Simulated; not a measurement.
## 1T-MnBrI bilayer (AA) in a perpendicular field

Wanted: the out-of-plane response of the 1T-MnBrI bilayer (AA). A positive field points along +c.

Calculated with an electronic-structure code; plane-wave DFT, PBE-D3(BJ), built-in PAW.

Report form: the programs' logs are mostly left out.

### Step 1. Starting point

The cell holds 6 atoms: 2 I, 2 Mn and 2 Br. Cell: a = 3.666 Å, b = 3.666 Å, c = 50.009 Å, α = 90.0°, β = 90.0°, γ = 120.0°. Regions: layer 1: 1T-MnBrI, 3 atoms (1 I, 1 Mn and 1 Br); layer 2: 1T-MnBrI, 3 atoms (1 I, 1 Mn and 1 Br). Vacuum lies along c.

### Step 2. Relaxing the slab

The starting cell is a guess, so the in-plane lattice and the atoms are relaxed first, with the slab cut off from its images along the normal.

Contents of input.yaml:

```yaml
crystal:
  lattice:
    - [3.666403, 0.0, 0.0]
    - [-1.8332015, 3.1751981385, 0.0]
    - [0.0, 0.0, 50.0090040603]
  atoms:
    - { symbol: I, position: [0.6666666667, 0.3333333333, 0.4049270802] }
    - { symbol: Mn, position: [0.0, 0.0, 0.4394160474], spin: 4.0 }
    - { symbol: Br, position: [0.3333333333, 0.6666666667, 0.4675058516] }
    - { symbol: I, position: [0.6666666667, 0.3333333333, 0.5324941484] }
    - { symbol: Mn, position: [0.0, 0.0, 0.5669831156], spin: 4.0 }
    - { symbol: Br, position: [0.3333333333, 0.6666666667, 0.5950729198] }
  periodic: [true, true, false]
magnetization:
  spin_polarized: true
kpoints:
  mp_grid: { grid: [12, 12, 1] }
hamiltonian:
  xc: pbe
  dispersion: d3bj
scf:
  occupations: { method: fermi_dirac, width: 0.05 }
  convergence: { dr2_threshold: 1.0e-09 }
relax:
  f_tol: 0.004
  max_steps: 90
  cell: {}
output:
  write_potential: true
  write_density: true
  volumetric_format: npy
```

Command:

```bash
> dft run input.yaml --threads 4 --pin off --max-ram 12288MiB --backend cpu --events-out ev --progress --plain --runs-dir out
```

Wall time 3.7 min (4 threads of Intel Xeon Platinum 8559C (Emerald Rapids), shared host); peak memory 1.9 GiB.

The steps of the relaxation:

```tsv
step	energy less that of the first step (eV)	largest force component (eV/Å)	volume (Å³)
1	0.0000	1.5553	582.18
2	-0.8714	1.0470	637.58
3	-1.1097	0.2478	679.27
4	-1.1154	0.1470	679.07
5	-1.1187	0.0042	677.47
6	-1.1187	0.0005	677.75
7*	-1.1244	0.0005	677.75
8	-1.1244	0.0004	678.88
9*	-1.1245	0.0004	678.88
```

Relaxation steps marked * repeat the geometry before them on a plane-wave basis chosen anew for their cell, so energy and pressure can jump there.

Forces are held to the 6 operations that the run works with; a distortion that breaks them can't arise in this run.

```tsv
cell as run	before	after	change
a (Å)	3.666	3.959	+8.0 %
b (Å)	3.666	3.959	+8.0 %
```

The atoms that moved most (Å, along periodic axes as changes of fractional coordinates times the final cell, across vacuum about the mean position):

```tsv
atom	dx	dy	dz	length
Br6	0.000	0.000	0.071	0.071
I1	0.000	0.000	-0.055	0.055
Mn2	0.000	0.000	-0.052	0.052
I4	0.000	0.000	0.027	0.027
Mn5	0.000	0.000	0.025	0.025
Br3	0.000	0.000	-0.015	0.015
```

Final coordinates:

```xyz
6
Lattice="3.9592 0.0000 0.0000 -1.9796 3.4288 0.0000 0.0000 0.0000 50.0090" Properties=species:S:1:pos:R:3
I     1.9796    1.1429   20.1954
Mn    0.0000    0.0000   21.9227
Br    0.0000    2.2858   23.3646
I     1.9796    1.1429   26.6560
Mn    0.0000    0.0000   28.3789
Br    0.0000    2.2858   29.8295
```

Numbers from this step:

| Item | Value |
| --- | --- |
| site moments | 0.1185, 4.384, 0.09948, -0.1160, -4.388, -0.1013 μB |

Site moment by atom:

```tsv
atom	site moment (μB)
I1	0.12
Mn2	4.38
Br3	0.10
I4	-0.12
Mn5	-4.39
Br6	-0.10
```

The lattice constant a goes from 3.666 to 3.959 Å.

### Step 3. Atoms held, field 0

A sawtooth potential applies the field, turning back in the middle of the vacuum. With the dipole correction the typed value is the field outside the slab. The induced dipole is small, so the SCF threshold is tight.

The cell differs from the one that the last finished run ended in (c 50.009 → 27.634 Å).

Contents of input.yaml:

```yaml
crystal:
  lattice:
    - [3.9591914138, 0.0, 0.0]
    - [-1.9795957069, 3.4287603428, 0.0]
    - [0.0, 0.0, 27.6341684436]
  atoms:
    - { symbol: I, position: [0.6666666667, 0.3333333333, 0.3256837642], spin: 0.12 }
    - { symbol: Mn, position: [0.0, 0.0, 0.3881899706], spin: 4.38 }
    - { symbol: Br, position: [0.3333333333, 0.6666666667, 0.4403683878], spin: 0.1 }
    - { symbol: I, position: [0.6666666667, 0.3333333333, 0.5594760059], spin: -0.12 }
    - { symbol: Mn, position: [0.0, 0.0, 0.6218210251], spin: -4.39 }
    - { symbol: Br, position: [0.3333333333, 0.6666666667, 0.6743162358], spin: -0.1 }
magnetization:
  spin_polarized: true
kpoints:
  mp_grid: { grid: [18, 18, 1] }
  band_path:
    path: [[0, 0, 0], [0.5, 0, 0], [0.33333333, 0.33333333, 0], [0, 0, 0]]
    npoints: 16
hamiltonian:
  xc: pbe
  dispersion: d3bj
scf:
  occupations: { method: fermi_dirac, width: 0.05 }
  convergence: { dr2_threshold: 1.0e-10 }
efield:
  axis: 3
  dipole_correction: true
  ramp_position: 0.97
  ramp_width: 0.06
  amplitude: 0
output:
  dos: { projected: true, e_range: [-6, 5] }
  bader: true
  write_potential: true
  write_density: true
  volumetric_format: npy
  elf: true
```

Run time: 52 s. Hardware: 4 threads; peak memory 1.9 GiB.

This step gave:

```yaml
dipole_along_the_normal: -0.03023 e·Å
gap_along_the_path: 0.8928 eV
step_between_the_vacuum_levels: 0.4029 eV
ionisation_energy_upper_face: 5.529 eV
electron_affinity_upper_face: 4.636 eV
ionisation_energy_lower_face: 5.126 eV
gap_the_smaller_of_path_and_mesh: 0.8927 eV
```

Running mean over a fixed 2.7 Å (it still follows the layers) of the planar mean; the ramp of the sawtooth is left out. Electron's electrostatic potential energy less the Fermi level against z:

```tsv
z (Å)	electron's electrostatic potential energy less the Fermi level (eV)
3.5	4.70
4.0	4.70
4.5	4.70
5.0	4.70
5.5	4.69
6.0	4.64
6.5	4.45
7.0	3.67
7.5	2.41
8.0	1.12
8.5	-0.314
9.0	-1.78
9.5	-3.45
10.0	-4.20
10.5	-4.86
11.0	-5.87
11.5	-6.08
12.0	-4.60
12.5	-2.62
13.0	-1.08
13.5	0.397
14.0	1.34
14.5	0.943
15.0	-0.304
15.5	-1.77
16.0	-3.38
16.5	-4.05
17.0	-4.73
17.5	-5.70
18.0	-5.78
18.5	-4.18
19.0	-2.16
19.5	-0.408
20.0	1.94
20.5	4.07
21.0	4.90
21.5	5.06
22.0	5.09
22.5	5.10
23.0	5.10
23.5	5.10
24.0	5.10
```

The density of states has structure finer than the step of the table below, so its rows give means over 0.2 eV, whole bins alone (the curve runs from -6 to 2.46 eV). Peaks (eV: height): total -4.51: 14.4, -4.21: 15.3, -3.52: 16.0, -2.86: 16.5, -2.72: 15.0, 1.25: 16.6, 1.47: 19.5; up -4.51: 10.2, -4.43: 11.3, -3.27: 9.24, -3.13: 9.46, -3.05: 10.8, 1.47: 19.5, 1.77: 9.49; down -4.76: 10.4, -4.21: 10.6, -3.52: 11.8, -2.83: 9.02, -0.95: 8.62, 1.20: 10.1, 1.25: 13.9.

Table of density of states by energy, zero at the Fermi level of the run, which the smearing sets inside the gap; means over each step; values in states/eV a cell:

```tsv
energy (eV)	total	up	down
-5.8	0.876	0.876	0
-5.6	2.24	1.44	0.798
-5.4	3.76	1.78	1.99
-5.2	4.76	1.53	3.23
-5.0	6.30	4.32	1.97
-4.8	7.89	2.33	5.56
-4.6	7.91	3.63	4.29
-4.4	8.97	6.79	2.19
-4.2	9.25	4.14	5.11
-4.0	6.93	2.20	4.72
-3.8	5.22	2.32	2.90
-3.6	9.39	3.53	5.86
-3.4	9.91	5.51	4.40
-3.2	11.6	7.12	4.43
-3.0	10.8	6.28	4.48
-2.8	12.6	5.41	7.23
-2.6	10.6	5.25	5.33
-2.4	8.10	3.84	4.26
-2.2	6.09	2.77	3.32
-2.0	3.81	1.67	2.14
-1.8	1.15	0.630	0.517
-1.6	1.25	0.956	0.298
-1.4	3.81	3.38	0.425
-1.2	5.63	2.78	2.84
-1.0	5.68	2.35	3.33
-0.8	3.18	0.935	2.25
-0.6	1.12	0.267	0.855
-0.4	0.172	0	0.172
-0.2	0	0	0
0.0	0	0	0
0.2	0	0	0
0.4	0.188	0	0.188
0.6	1.85	0.171	1.68
0.8	4.74	1.67	3.06
1.0	5.14	2.71	2.44
1.2	8.49	2.57	5.93
1.4	9.03	9.03	0
1.6	4.29	0.0628	4.22
1.8	9.54	4.77	4.77
2.0	5.63	4.93	0.699
2.2	0.704	0.704	0
```

Projected DOS per atom over height of the atomic layer and energy from the Fermi level. Layers: I Mn Br I Mn Br from below.

Values in states/eV, 22 rows by 6 columns, each cell a mean:
```
0.0 0.0 0.0 0.1 0.5 0.0
0.3 2.4 0.2 0.4 3.6 0.3
0.2 1.8 0.2 0.1 3.8 0.1
0.1 4.9 0.1 0.1 2.6 0.0
0.0 2.2 0.0 0.0 1.0 0.0
0.0 0.2 0.0 0.0 0.0 0.0
0.0 0.0 0.0 0.0 0.0 0.0
0.0 0.0 0.0 0.2 0.1 0.0
0.7 0.4 0.2 1.2 0.9 0.5
1.2 1.1 0.6 0.9 0.9 0.5
0.5 0.4 0.3 0.4 0.1 0.1
0.6 0.2 0.3 1.0 0.4 0.7
1.4 0.8 0.7 2.1 1.5 1.0
2.6 2.2 1.2 1.7 3.3 0.9
1.1 3.4 0.7 1.5 2.3 2.2
1.6 1.8 2.4 1.0 1.1 1.5
0.8 0.8 1.1 0.9 1.1 1.2
0.9 1.7 1.7 0.9 1.6 2.1
1.0 0.8 1.8 1.3 0.9 2.1
1.0 0.7 2.0 0.8 0.5 1.1
0.5 0.6 1.1 0.4 0.4 0.6
0.2 0.2 0.3 0.0 0.0 0.1
```
Columns: height of the atomic layer (Å) from 9 to 18.6 (not evenly spaced); rows upwards: energy from the Fermi level (eV) from -5.96 to 2.41.

Projected DOS per atom, spin up over height of the atomic layer and energy from the Fermi level. Layers: I Mn Br I Mn Br from below.

Values in states/eV, 22 rows by 6 columns, each cell a mean:
```
0.01 0.03 0.01 0.06 0.52 0.05
0.00 0.01 0.00 0.43 3.59 0.33
0.00 0.00 0.00 0.07 3.78 0.05
0.00 0.00 0.00 0.05 2.63 0.04
0.00 0.00 0.00 0.01 0.96 0.02
0.00 0.00 0.00 0.00 0.00 0.00
0.00 0.00 0.00 0.00 0.00 0.00
0.01 0.01 0.00 0.00 0.00 0.00
0.69 0.35 0.18 0.00 0.00 0.00
1.16 1.10 0.61 0.04 0.01 0.01
0.33 0.42 0.24 0.35 0.05 0.05
0.15 0.11 0.21 0.72 0.09 0.16
0.44 0.65 0.55 1.48 0.20 0.36
0.64 1.94 0.61 1.18 0.18 0.38
0.51 3.23 0.33 0.81 0.30 1.83
0.81 1.52 0.42 0.47 0.13 1.21
0.52 0.73 0.19 0.17 0.07 0.70
0.73 1.67 1.10 0.62 0.08 0.80
0.19 0.63 0.67 0.57 0.26 1.00
0.66 0.50 1.16 0.38 0.20 0.51
0.38 0.45 0.83 0.04 0.01 0.02
0.16 0.21 0.33 0.00 0.00 0.00
```
Columns: height of the atomic layer (Å) from 9 to 18.6 (not evenly spaced); rows upwards: energy from the Fermi level (eV) from -5.96 to 2.41.

Projected DOS per atom, spin down over height of the atomic layer and energy from the Fermi level. Layers: I Mn Br I Mn Br from below.

Ten even steps from '_' (0.0 states/eV) to '@' (4.9 states/eV), each cell a mean:
```
____________
__==________
__--________
__@@________
__==________
____________
____________
____________
______::....
______....__
____________
__________..
..____..::..
--__....**__
..____..==__
..__==....__
____....::..
____..__--::
..__::....::
____..____..
__________..
____________
```
Columns: height of the atomic layer (Å) from 9 to 18.6 (not evenly spaced); rows upwards: energy from the Fermi level (eV) from -5.96 to 2.41.

Deep bands are left out, so band numbers here count from the lowest band kept and differ from the log's. The electronic bands at the labelled points (eV, zero at the Fermi level of the run, which the smearing sets inside the gap; # counts the bands kept):

```tsv
point	up #16	up #17	up #18	up #19	down #16	down #17	down #18	down #19
Γ	-0.61	-0.61	0.97	0.97	-0.43	-0.43	0.77	0.77
halfway	-1.46	-0.85	0.84	1.32	-1.28	-0.66	0.64	1.12
M	-1.14	-0.92	0.66	1.41	-0.94	-0.73	0.47	1.21
halfway	-1.38	-1.11	0.98	1.38	-1.17	-0.93	0.78	1.18
K	-1.59	-1.14	1.22	1.32	-1.37	-0.98	1.02	1.12
halfway	-1.39	-1.15	1.06	1.18	-1.14	-1.00	0.85	0.99
Γ	-0.61	-0.61	0.97	0.97	-0.43	-0.43	0.77	0.77
```

Spin density in the ca plane at fractional y = 0.000, with atoms of Mn within 0.2 Å of it.

Values in e/Å³, 6 rows by 16 columns, each cell a mean:
```
 0.0  0.0  0.0  0.0  0.0  0.0  0.2  2.5  0.2  0.0  0.0  0.0  0.0 -1.5 -1.4  0.0
 0.0  0.0  0.0  0.0  0.0  0.0  0.0  0.1  0.0  0.0  0.0  0.0  0.0 -0.1 -0.1  0.0
 0.0  0.0  0.0  0.0  0.0  0.0  0.0  0.0  0.0  0.0  0.0  0.0  0.0  0.0  0.0  0.0
 0.0  0.0  0.0  0.0  0.0  0.0  0.0  0.0  0.0  0.0  0.0  0.0  0.0  0.0  0.0  0.0
 0.0  0.0  0.0  0.0  0.0  0.0  0.1  0.3  0.1  0.0  0.0  0.0  0.0 -0.2 -0.2  0.0
 0.0  0.0  0.0  0.0  0.0  0.0  0.3  4.1  0.3  0.0  0.0  0.0  0.0 -2.4 -2.2  0.0
```
Columns run along c (16.0 Å, from fractional 0.12 to 0.70 of the cell), rows up along a (4.0 Å). Atoms in or near the plane, at fractional coordinates: Mn at (0.39, 0.00), Mn at (0.62, 0.00).

Valence density in the ca plane at fractional y = 0.000, with atoms of Mn within 0.2 Å of it. It is the smooth field of the valence electrons, not physical close to the nuclei.

Ten steps, logarithmic in the rise over the least value, from '0' (0 e/Å³) to '9' (22 e/Å³), each cell a mean:
```
00000000000000000000002699620000000000013698
00000000000000000000011355310000000000011354
00000000000000000001111111111100000001111111
00000000000000000011111100111110000011111100
00000000000000000112221100112110000112211000
00000000000000000012211100111110000112211000
00000000000000000011111111111100000011111111
00000000000000000000111122111000000000111222
00000000000000000000002577510000000000012577
00000000000000000000002799720000000000013799
```
Columns run along c (16.0 Å, from fractional 0.07 to 0.65 of the cell), rows up along a (4.0 Å). Atoms in or near the plane, at fractional coordinates: Mn at (0.39, 0.00), Mn at (0.62, 0.00).

Electrostatic potential energy in the ca plane at fractional y = 0.000, with atoms of Mn within 0.2 Å of it. With pseudopotentials it is smooth inside the atoms' cores, unlike the true potential.

Values in eV, 6 rows by 16 columns, each cell a mean:
```
  6   6   6   6   5   5   5   2 -24 -31   1   5   5   4  -6 -38
  6   6   6   6   5   5   4   1  -3  -4   2   5   5   2   1  -6
  6   6   6   6   5   5   2  -3   2   2   0   4   4  -2   0   3
  6   6   6   6   5   5   2  -2   2   2   1   4   4  -1   0   2
  6   6   6   6   5   5   4   2  -8 -11   2   5   5   3   0 -15
  6   6   6   6   5   5   5   2 -29 -36   0   5   5   4  -8 -42
```
Columns run along c (16.0 Å, from fractional 0.07 to 0.65 of the cell; values clipped at the 3rd and 97th percentile), rows up along a (4.0 Å). Atoms in or near the plane, at fractional coordinates: Mn at (0.39, 0.00), Mn at (0.62, 0.00).

The gap is 0.89 eV, with the valence edge 5.53 eV and the conduction edge 4.64 eV under the upper vacuum level. Spin-orbit coupling, left out in this run, matters for the bands of elements this heavy.

### Step 4. Single point, field 0.03 V/Å

input.yaml, as its differences from that of step 3:

```diff
@@ -30,6 +30,4 @@
   ramp_width: 0.06
-  amplitude: 0
+  amplitude: 0.03
 output:
-  dos: { projected: true, e_range: [-6, 5] }
-  bader: true
   write_potential: true
@@ -37,2 +35 @@
   volumetric_format: npy
-  elf: true
```

Elapsed: 43 s, on 4 threads; peak memory 1.9 GiB; 2.8 min of CPU time.

The dipole is -0.00770 e·Å, 0.0225 e·Å from its value without field, and the gap 0.852 eV.

### Step 5. Atoms held, field -0.03 V/Å

input.yaml, as its differences from that of step 4:

```diff
@@ -30,3 +30,3 @@
   ramp_width: 0.06
-  amplitude: 0.03
+  amplitude: -0.03
 output:
```

Elapsed: 45 s, on 4 threads; peak memory 1.9 GiB; 2.9 min of CPU time.

The dipole is -0.0527 e·Å, -0.0225 e·Å from its value without field, and the gap 0.933 eV.

### Step 6. Single point, field 0.15 V/Å

input.yaml, as its differences from that of step 5:

```diff
@@ -28,5 +28,5 @@
   dipole_correction: true
-  ramp_position: 0.97
-  ramp_width: 0.06
-  amplitude: -0.03
+  ramp_position: 0.9602
+  ramp_width: 0.0727
+  amplitude: 0.15
 output:
```

Run time: 45 s. Hardware: 4 threads; peak memory 1.9 GiB.

The dipole is 0.0825 e·Å, 0.113 e·Å from its value without field, and the gap 0.691 eV.

### Step 7. Single point, field 0.25 V/Å

input.yaml, as its differences from that of step 6:

```diff
@@ -30,3 +30,3 @@
   ramp_width: 0.0727
-  amplitude: 0.15
+  amplitude: 0.25
 output:
```

The job ended after 45 s (4 threads; peak memory 1.9 GiB; 2.9 min of CPU time).

The dipole is 0.158 e·Å, 0.188 e·Å from its value without field, and the gap 0.560 eV.

### Step 8. Atoms held, field -0.25 V/Å

input.yaml, as its differences from that of step 7:

```diff
@@ -30,4 +30,6 @@
   ramp_width: 0.0727
-  amplitude: 0.25
+  amplitude: -0.25
 output:
+  dos: { projected: true, e_range: [-6, 5] }
+  bader: true
   write_potential: true
@@ -35 +37,2 @@
   volumetric_format: npy
+  elf: true
```

Elapsed: 55 s, on 4 threads; peak memory 1.9 GiB.

The dipole is -0.218 e·Å, -0.188 e·Å from its value without field, and the gap 0.878 eV.

### Step 9. Response, atoms held

This step: plane-wave DFT, PBE-D3(BJ), built-in PAW; response to a field along the normal, atoms held.

The dipoles give the slope, and the difference of two potentials shows where the field is screened.

Numbers from this step:

- equivalent conductor thickness p/(ε₀AE): 10.01 Å
- distance between the outer atoms: 9.634 Å

The dipole of the cell by applied field:

```tsv
applied field (V/Å)	dipole of the cell (e·Å)
-0.250	-0.218
-0.030	-0.0527
0.000	-0.0302
0.030	-0.00770
0.150	0.0825
0.250	0.158
```

Table of total moment by applied field:

```tsv
applied field (V/Å)	total moment (μB)
-0.250	-1.8e-7
-0.030	-1.7e-7
0.000	-1.1e-7
0.030	-6.7e-8
0.150	-1.0e-8
0.250	-2.1e-9
```

Local field over the applied field, running mean. From the potentials at -0.03 and 0.03 V/Å; running mean over 2.5 Å. Local field over applied field against z:

```tsv
z (Å)	local field over applied field
4.5	0.998
5.0	0.995
5.5	0.985
6.0	0.957
6.5	0.891
7.0	0.769
7.5	0.606
8.0	0.429
8.5	0.264
9.0	0.151
9.5	0.113
10.0	0.116
10.5	0.126
11.0	0.140
11.5	0.159
12.0	0.196
12.5	0.269
13.0	0.352
13.5	0.395
14.0	0.386
14.5	0.321
15.0	0.221
15.5	0.138
16.0	0.111
16.5	0.118
17.0	0.130
17.5	0.146
18.0	0.168
18.5	0.218
19.0	0.326
19.5	0.482
20.0	0.649
20.5	0.802
21.0	0.913
21.5	0.967
22.0	0.989
22.5	0.997
23.0	0.999
23.5	1.000
```

Electrons, planar mean, per unit field. Induced electron density against z:

z (Å), induced electron density (e/Å³ per V/Å) and a bar from the least value:
```
      4.5    0.00001 ###############
      5.0    0.00002 ###############
      5.5    0.00007 ###############
      6.0    0.00020 ################
      6.5    0.00056 ##################
      7.0    0.00141 #####################
      7.5    0.00285 ############################
      8.0    0.00333 ##############################
      8.5    0.00138 #####################
      9.0    0.00079 ###################
      9.5   -0.00008 ###############
     10.0   -0.00128 #########
     10.5   -0.00054 #############
     11.0    0.00072 ##################
     11.5    0.00058 ##################
     12.0   -0.00053 #############
     12.5   -0.00136 #########
     13.0   -0.00253 ####
     13.5   -0.00105 ##########
     14.0    0.00151 ######################
     14.5    0.00263 ###########################
     15.0    0.00133 #####################
     15.5    0.00061 ##################
     16.0   -0.00018 ##############
     16.5   -0.00128 #########
     17.0   -0.00050 #############
     17.5    0.00077 ###################
     18.0    0.00055 ##################
     18.5   -0.00066 ############
     19.0   -0.00154 ########
     19.5   -0.00336 
     20.0   -0.00260 ###
     20.5   -0.00117 ##########
     21.0   -0.00043 #############
     21.5   -0.00015 ##############
     22.0   -0.00005 ###############
     22.5   -0.00001 ###############
     23.0    0.00000 ###############
     23.5    0.00000 ###############
```

By hand: between -0.03 and 0.03 V/Å the dipole changes by 0.04504 e·Å, a slope of 0.7506 e·Å²/V. A perfect conductor of thickness t has p = ε₀AEt, so t = 180.95 × 0.7506 / 13.575 = 10.01 Å (e/ε₀ = 180.95 V·Å, A in Å²).

The induced dipole is that of a conductor 10.01 Å thick.

### Step 10. Relaxing in the field, field 0.1 V/Å

This step: plane-wave DFT, PBE-D3(BJ), built-in PAW.

Now the atoms may follow the field. A weak field makes forces of meV/Å to tens of meV/Å, so the force tolerance is set well below the usual one.

input.yaml, as its differences from that of step 8:

```diff
@@ -15,6 +15,3 @@
 kpoints:
-  mp_grid: { grid: [18, 18, 1] }
-  band_path:
-    path: [[0, 0, 0], [0.5, 0, 0], [0.33333333, 0.33333333, 0], [0, 0, 0]]
-    npoints: 16
+  mp_grid: { grid: [12, 12, 1] }
 hamiltonian:
@@ -30,6 +27,7 @@
   ramp_width: 0.0727
-  amplitude: -0.25
+  amplitude: 0.1
+relax:
+  f_tol: 0.001
+  max_steps: 60
 output:
-  dos: { projected: true, e_range: [-6, 5] }
-  bader: true
   write_potential: true
@@ -37,2 +35 @@
   volumetric_format: npy
-  elf: true
```

Wall time 41 s (4 threads); peak memory 1.2 GiB.

Hardly anything moved in the relaxation; the energy changed by under 0.2 meV an atom.

Numbers from this step:

```yaml
site_moments: 0.1179, 4.383, 0.1001, -0.1153, -4.387, -0.1018 μB
dipole_along_the_normal: 0.04814 e·Å
```

The relaxation took 4 steps and lowered the energy by 1.6e-4 eV; the largest force on the free atoms ends at 2.8e-4 eV/Å.

The dipole is 0.0481 e·Å, 0.0784 e·Å from its value without field, and the gap on the mesh 0.776 eV.

(Part 1 of 2 ends here.)

[Logs are printed without paths, hosts, clocks, repeated set-up lines and the standing remarks that a program may print on its own settings, such as how far it seeks lower states.]

[Hosts, paths, dates, database ids (printed as entryN), source tags and the programs' standing remarks are cut or masked in the printed files.]

[Maps of the electrostatic potential energy from the program leave out the sawtooth potential of an applied field or a dipole correction, so their vacuum need not be flat; planar profiles and work functions include it.]

[The density of states shown here was stored with 400 of the rows of the run's finer table, so its peaks can read low, often by over a quarter, or be missed, and its means over a window can be off by a tenth or more.]
